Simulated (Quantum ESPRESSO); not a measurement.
Quick settings and what they miss: LuAl₂ (P1, 6 atoms in the cell)

Self-consistent single point.

```xyz
6
Lattice="0.0000 3.8562 3.8562 3.8562 0.0000 3.8562 3.8562 3.8562 0.0000" Properties=species:S:1:pos:R:3 pbc="T T T"
Lu     3.8052     3.8537     3.9062
Lu     5.7113     5.7844     5.7481
Al     0.9965     0.9272     0.9798
Al     1.0147     2.9122     2.9197
Al     2.8717     2.8964     0.9259
Al     2.9533     0.9788     2.8729
```

Method of the run: LDA (PZ), PSlibrary PAW (LDA) pseudopotentials (plane waves; Quantum ESPRESSO 7.5).

Base settings: ecutwfc = 50 Ry; ecutrho = 400 Ry; occupations = smearing; smearing = marzari-vanderbilt; degauss = 0.0036749 Ry; potentials = {Lu: Lu.pz-spdn-kjpaw_psl.1.0.0.UPF, Al: Al.pz-n-kjpaw_psl.1.0.0.UPF}; K_POINTS = automatic 5 5 5 0 0 0; conv_thr = 1e-10 Ry; mixing_beta = 0.3.

Tight run (finer mesh or higher cutoff; not a proven limit): ecutwfc: 50 Ry → 70 Ry; ecutrho: 400 Ry → 560 Ry; conv_thr: 1e-10 Ry → 7.3e-11 Ry; K_POINTS: automatic 5 5 5 0 0 0 → automatic 7 7 7 0 0 0. It gave Fermi level (on the code's own zero) 9.39 eV; pressure -3.60 GPa; largest force (vector length) 0.481 eV/Å.

Quick runs, as changes from the base:
- A: the base itself
- B: ecutwfc: 50 Ry → 35 Ry; ecutrho: 400 Ry → 280 Ry; K_POINTS: automatic 5 5 5 0 0 0 → automatic 4 4 4 0 0 0
- C: smearing: marzari-vanderbilt → methfessel-paxton; degauss: 0.0036749 Ry → 0.0099958 Ry; pseudopotentials: {Lu: Lu.pz-spdn-kjpaw_psl.1.0.0.UPF, Al: Al.pz-n-kjpaw_psl.1.0.0.UPF} → {Lu: Lu.pbe-spdn-kjpaw_psl.1.0.0.UPF, Al: Al.pbe-n-kjpaw_psl.1.0.0.UPF}; K_POINTS: automatic 5 5 5 0 0 0 → automatic 4 4 4 0 0 0; input_dft: default → pbesol [PBEsol]
- D: ecutwfc: 50 Ry → 30 Ry; ecutrho: 400 Ry → 240 Ry; K_POINTS: automatic 5 5 5 0 0 0 → automatic 1 1 1 0 0 0
- E: ecutwfc: 50 Ry → 25 Ry; ecutrho: 400 Ry → 200 Ry; smearing: marzari-vanderbilt → methfessel-paxton; degauss: 0.0036749 Ry → 0.019992 Ry; conv_thr: 1e-10 Ry → 7.3e-06 Ry; K_POINTS: automatic 5 5 5 0 0 0 → automatic 2 2 2 1 1 1

Energies are extrapolated to zero smearing width, which holds to low order in the width alone (under cold and Methfessel-Paxton smearing the free energy itself is taken).

Dashes: energy of C, another energy zero; time of D, E, under 30 s; pressure of E, not trusted under this conv_thr with d or f elements.

† marks runs with another functional, U, potentials or spin treatment: their distance from the tight run is not a convergence error alone.

The count of work is k-points × plane waves × bands × iterations; it is no time. Core times come from one kind of shared machine and are given to one figure; runs under 30 s give none.

The starting cell comes from a database of computed structures (which also holds hypothetical and non-ambient phases and stackings), without a prior relaxation at this level. Its atoms were displaced at random from the sites of space group no. 227. In the base run, with a pressure of about -4 GPa the cell is away from its equilibrium volume at this level.

| run | energy less tight (meV/atom) | pressure less tight (GPa) | largest miss in a force vector (eV/Å) | count of work / tight | core time / tight (rough) |
|---|---|---|---|---|---|
| A | 10.1 | -0.09 | 0.039 | 0.22 | 0.2 |
| B | -4.8 | -0.34 | 0.042 | 0.068 | 0.09 |
| C† | – | 3.11 | 0.094 | 0.13 | 0.2 |
| D | 236.6 | -4.45 | 0.422 | 0.0022 | – |
| E | 184.8 | – | 0.056 | 0.011 | – |

Among the runs at the tight run's level, the energy misses run from 4.8 to 236.6 meV/atom.

Left out of this page: 1 run of the series outside the window shown, repeating another row's setting, or not comparable.
